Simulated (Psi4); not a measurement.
diethyl selenide (C4H10Se), singlet (typed; the unrestricted solution is spin-contaminated), at a GFN2-xTB geometry, with bond 13-5 at 2.2 times its length; HF/STO-3G in Psi4.

The Psi4 input:
```
memory 2 GB

molecule {
0 1
C     2.62892039    0.23995088   -0.51478422
C     1.16401912    0.57806850   -0.70732806
Se    0.02879009   -0.45852966    0.54022977
C    -1.64661099    0.55551763    0.29044847
C    -2.27190143    0.36080923   -1.07626607
H     2.94412614    0.47055598    0.50108124
H     2.80360625   -0.81927688   -0.69543420
H     3.23817379    0.81636807   -1.20901691
H     0.96930729    1.63217152   -0.50031535
H     0.83921483    0.34076194   -1.72181483
H    -1.40987483    1.60456133    0.47919061
H    -2.30937647    0.19595360    1.07908233
H    -2.70449687   -1.95838787   -1.47875022
H    -1.61788681    0.73245917   -1.86215767
H    -3.21417997    0.90374736   -1.13163449
}

set {
  basis sto-3g
  reference uhf
  stability_analysis follow
  scf_type pk
}

energy('scf')
print_variables()
```

Task: Predict the main parts of the log of this Psi4 run.

Result: 
```
   => Loading Basis Set <=

    Name: STO-3G
    Role: ORBITAL
    Keyword: BASIS

         ---------------------------------------------------------
                                   SCF
               by Justin Turney, Rob Parrish, Andy Simmonett
                          and Daniel G. A. Smith
                              UHF Reference
         ---------------------------------------------------------

  ==> Geometry <==

    Molecular point group: c1
    Full point group: C1

    Geometry (in Angstrom), charge = 0, multiplicity = 1:

       Center              X                  Y                   Z               Mass
    ------------   -----------------  -----------------  -----------------  -----------------
         C            2.626536735064     0.326058206071    -0.605274475842    12.000000000000
         C            1.161635465064     0.664175826071    -0.797818315842    12.000000000000
         SE           0.026406435064    -0.372422333929     0.449739514158    79.916521800000
         C           -1.648994644936     0.641624956071     0.199958214158    12.000000000000
         C           -2.274285084936     0.446916556071    -1.166756325842    12.000000000000
         H            2.941742485064     0.556663306071     0.410590984158     1.007825032230
         H            2.801222595064    -0.733169553929    -0.785924455842     1.007825032230
         H            3.235790135064     0.902475396071    -1.299507165842     1.007825032230
         H            0.966923635064     1.718278846071    -0.590805605842     1.007825032230
         H            0.836831175064     0.426869266071    -1.812305085842     1.007825032230
         H           -1.412258484936     1.690668656071     0.388700354158     1.007825032230
         H           -2.311760124936     0.282060926071     0.988592074158     1.007825032230
         H           -2.706880524936    -1.872280543929    -1.569240475842     1.007825032230
         H           -1.620270464936     0.818566496071    -1.952647925842     1.007825032230
         H           -3.216563624936     0.989854686071    -1.222124745842     1.007825032230

  Running in c1 symmetry.

  Rotational constants: A =      0.17195  B =      0.06256  C =      0.05115 [cm^-1]
  Rotational constants: A =   5154.85164  B =   1875.55058  C =   1533.43658 [MHz]
  Nuclear repulsion =  353.154935396882479

  Charge       = 0
  Multiplicity = 1
  Electrons    = 68
  Nalpha       = 34
  Nbeta        = 34

  ==> Algorithm <==

[...]
    Wavefunction unstable!
    Rotating orbitals by 0.5 * pi / 2 radians along unstable eigenvector.
[...]
    Wavefunction stable under totally symmetric rotations.
    Lowest totally symmetric eigenvalue: 0.182891
    Lowest UHF->UHF stability eigenvalues:
       A 0.182891

    Stability analysis over.

  ==> Post-Iterations <==

   @Spin Contamination Metric:   9.560216244E-01
   @S^2 Expected:                0.000000000E+00
   @S^2 Observed:                9.560216244E-01
   @S   Expected:                0.000000000E+00
   @S   Observed:                0.000000000E+00

    Orbital Energies [Eh]
    ---------------------

    Alpha Occupied:

[...]
      34A     -0.236389

    Alpha Virtual:

[...]
    Beta Occupied:

[...]
      34A     -0.238409

    Beta Virtual:

[...]
    Final Occupation by Irrep:
              A
    DOCC [    34 ]
    SOCC [     0 ]
    NA   [    34 ]
    NB   [    34 ]

  @UHF Final Energy: -2528.83794756766247

   => Energetics <=

    Nuclear Repulsion Energy =            353.1549353968824789
    One-Electron Energy =               -4238.3046439811414530
    Two-Electron Energy =                1356.3117610165966198
    Total Energy =                      -2528.8379475676620132

  UHF NO Occupations:
  HONO-2 :   32  A 1.9986149
  HONO-1 :   33  A 1.9985675
  HONO-0 :   34  A 1.2298240
  LUNO+0 :   35  A 0.7701760
  LUNO+1 :   36  A 0.0014325
  LUNO+2 :   37  A 0.0013851
  LUNO+3 :   38  A 0.0011968

Computation Completed

Properties will be evaluated at   0.000000,   0.000000,   0.000000 [a0]

Properties computed using the SCF density matrix

 Multipole Moments:

 ------------------------------------------------------------------------------------
     Multipole            Electronic (a.u.)      Nuclear  (a.u.)        Total (a.u.)
 ------------------------------------------------------------------------------------

 L = 1.  Multiply by 2.5417464519 to convert [e a0] to [Debye]
 Dipole X            :          0.6741323           -0.7522047           -0.0780724
 Dipole Y            :         -8.0448275            8.6743747            0.6295472
 Dipole Z            :         11.7054040          -12.0429865           -0.3375824
 Magnitude           :                                                    0.7186006

 ------------------------------------------------------------------------------------

  Variable Map:
  ----------------------------------------------------------------------------
[...]
  Array Variable Map:
  ----------------------------------------------------------------------------
[...]
[...]
```
